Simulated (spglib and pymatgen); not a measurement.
**Er₆FeBi₂ in P-62m**

Space group P-62m (No. 189); a = 8.232 Å, b = 8.232 Å, c = 4.165 Å, α = 90.00°, β = 90.00°, γ = 120.00°

```csv
atom,site,symmetry,x,y,z
Er,3g,m2m,0.7669,0.7669,0.5000
Er,3f,m2m,0.0000,0.6081,0.0000
Fe,1a,-62m,0.0000,0.0000,0.0000
Bi,2d,-6..,0.3333,0.6667,0.5000
```

The cell is strained by +3 % along [010]; perpendicular directions and fractional coordinates are kept.

Q: Give the symmetry of the changed crystal and its independent sites.

A: Orthorhombic, point group mm2 (order 4, from 12), Pearson symbol oS18. Sites in one of the equivalent settings:

Space group Amm2 (No. 38); a = 4.1645 Å, b = 14.2591 Å, c = 8.4794 Å, α = 90.00°, β = 90.00°, γ = 90.00°

| atom | site | symmetry | x | y | z |
|---|---|---|---|---|---|
| Er | 4e | m.. | 0.5000 | 0.1166 | 0.1166 |
| Er | 2b | mm2 | 0.5000 | 0.5000 | 0.2669 |
| Er | 4d | m.. | 0.0000 | 0.3041 | 0.3041 |
| Er | 2a | mm2 | 0.0000 | 0.0000 | 0.3919 |
| Fe | 2a | mm2 | 0.0000 | 0.0000 | 0.0000 |
| Bi | 4e | m.. | 0.5000 | 0.1667 | 0.5000 |

Structure: Materials Project mp-1206002, relaxed with DFT. By spglib and pymatgen, symprec 0.01 Å.
